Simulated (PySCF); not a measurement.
Gas-phase reaction: SiH + 2 SiH4 = 3 SiH3

Computed with PySCF and rigid-rotor harmonic-oscillator thermochemistry at 1 bar. 'Table' is the NASA 1993 thermochemical table (part measured, part estimated). After a fit of one offset per element over all species, the range-separated, M06-2X, PBE0/def2-QZVP and CCSD(T)/def2-TZVPP enthalpies, where run, lie to one side of the table for SiH3 (-20 kJ/mol): a fault of the table's entry, another state or a shared error of the levels is possible; this was not checked at source. † marks an energy on the PBE0/def2-TZVP geometry and frequencies. Open shells (unrestricted): SiH (multiplicity 2), SiH3 (multiplicity 2); the rest are closed-shell singlets. Spin-orbit splitting is ignored; it lowers the true energy and changes the entropy of SiH. B3LYP is the form with VWN-RPA correlation. For this reaction the table lies outside the span of B3LYP, CCSD(T), M06-2X, MP2, PBE0, r2SCAN, ωB97M-V, ωB97X-V in their largest bases here; which side is off was not settled. The table's entry may be an old estimate for SiH, SiH3 (not checked at source).

B3LYP/def2-TZVP† gives ΔH°(298 K) = 146.8 kJ.

Task: What does r2SCAN/def2-TZVP† give, and where does the table lie?

Result: r2SCAN/def2-TZVP†: 103.4 kJ. Table: 182.8 kJ.
